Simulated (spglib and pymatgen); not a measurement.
Simulated powder pattern, Cu Kα, λ = 1.54184 Å (kinematic, ideal powder, no thermal factors, no anomalous dispersion; the 14 strongest lines at most, above 1 %, up to 2θ = 90°):

```tsv
2θ (°)	I/Imax (%)
18.24	15
25.05	18
29.82	65
30.04	100
35.08	13
39.50	14
42.84	36
46.61	14
53.21	25
53.35	20
62.45	18
65.28	11
70.72	11
86.59	11
```

Question: To which candidate does the pattern belong?
(A) Ba3DyIrRuO9, P6₃mc (No. 186), a = b = 5.9487 Å, c = 14.7342 Å, α = β = 90.00°, γ = 120.00°
(B) Ba3LaIrRuO9, P6₃mc (No. 186), a = b = 6.0048 Å, c = 15.2290 Å, α = β = 90.00°, γ = 120.00°
(C) Ba3TmIrRuO9, P6₃mc (No. 186), a = b = 5.9264 Å, c = 14.6104 Å, α = β = 90.00°, γ = 120.00°

Answer: A, Ba3DyIrRuO9, P6₃mc (No. 186), a = b = 5.9487 Å, c = 14.7342 Å, α = β = 90.00°, γ = 120.00°

Other candidates: Ba3TmIrRuO9, DFT-relaxed, Materials Project mp-1227963; Ba3LaIrRuO9, DFT-relaxed, Materials Project mp-1228246.

Coordinates from mp-1228297 of the Materials Project (computed, not measured). (spglib and pymatgen; tolerance 0.01 Å.)
